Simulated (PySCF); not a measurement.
Gas-phase reaction: 2 AlH3 + 2 C5H8 (cyclic) + 2 (CH3)3N → 2 Al(CH3)2NH2 + 3 C4H8 (isobutene)

Method: PySCF energies plus ideal-gas RRHO corrections (1 bar). † marks an energy on the PBE0/def2-TZVP geometry and frequencies; other levels use their own. MP2 and CCSD(T) freeze the core. 6-31G* has spherical d functions here. All species are closed-shell singlets. Methyl groups turn as free rotors in Al(CH3)2NH2. AlH3, Al(CH3)2NH2: computed as isolated molecules; such fragments, hydroxides, amides, oligomers or adducts are transient or little studied in the gas. MP2 isn't extrapolated to the basis-set limit; its ΔH°(298 K) is -512.9 kJ in def2-SVP and -594.2 kJ in def2-TZVPP. CCSD(T) isn't extrapolated to the basis-set limit. The harmonic model lacks anharmonicity and excited electronic states, which grow with temperature; levels with a mode under 35 cm⁻¹ are left out. Internal rotation in (CH3)3N, C4H8 (isobutene) is treated as a harmonic vibration of one conformer, which makes the entropy rough.

ΔH° and ΔS° at 298 K: BLYP/def2-TZVP† -611 kJ, -12 J/K; CCSD(T)/def2-SVP† -494 kJ, -12 J/K; HF/6-31G* -460 kJ, -17 J/K; HF/def2-TZVP† -544 kJ, -12 J/K; MP2/def2-SVP† -513 kJ, -12 J/K; MP2/def2-TZVPP† -594 kJ, -12 J/K.

With the heat capacities included, give log10 K (1 bar) at 1000, 1200, 1600, 1800, 2500 K from BLYP/def2-TZVP†, CCSD(T)/def2-SVP†, HF/6-31G*, HF/def2-TZVP†, MP2/def2-SVP†, MP2/def2-TZVPP†.


```tsv
T (K)	BLYP/def2-TZVP†	CCSD(T)/def2-SVP†	HF/6-31G*	HF/def2-TZVP†	MP2/def2-SVP†	MP2/def2-TZVPP†
1000	32.3	26.2	24.3	28.8	27.2	31.5
1200	27.2	22.1	20.4	24.2	22.9	26.4
1600	20.7	16.8	15.6	18.5	17.5	20.1
1800	18.5	15.1	14.0	16.5	15.6	18.0
2500	13.6	11.1	10.3	12.1	11.5	13.2
```
